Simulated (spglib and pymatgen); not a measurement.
**BaHg$_{3}$ in P6₃/mmc**

Space group P6₃/mmc (No. 194); a = b = 7.3850 Å, c = 5.2053 Å, α = β = 90.00°, γ = 120.00°

| atom | site | symmetry | x | y | z |
|---|---|---|---|---|---|
| Ba | 2d | -6m2 | 0.6667 | 0.3333 | 0.2500 |
| Hg | 6h | mm2 | 0.1462 | 0.2923 | 0.2500 |

In the conventional cell, repeated periodically, the Ba atom at (0.6667, 0.3333, 0.2500) of the first cell is removed; no atom relaxes.

**Question.** Which space group has the crystal after this change?

**Answer.** Hexagonal, point group -6m2 (order 12, from 24), Pearson symbol hP7. Sites in one of the equivalent settings:

Space group P-6m2 (No. 187); a = b = 7.3850 Å, c = 5.2053 Å, α = β = 90.00°, γ = 120.00°

| atom | site | symmetry | x | y | z |
|---|---|---|---|---|---|
| Ba | 1d | -6m2 | 0.3333 | 0.6667 | 0.5000 |
| Hg | 3j | mm2 | 0.1462 | 0.2923 | 0.0000 |
| Hg | 3k | mm2 | 0.2923 | 0.1462 | 0.5000 |

Coordinates from mp-867770 of the Materials Project (computed, not measured). (spglib and pymatgen; tolerance 0.01 Å.)
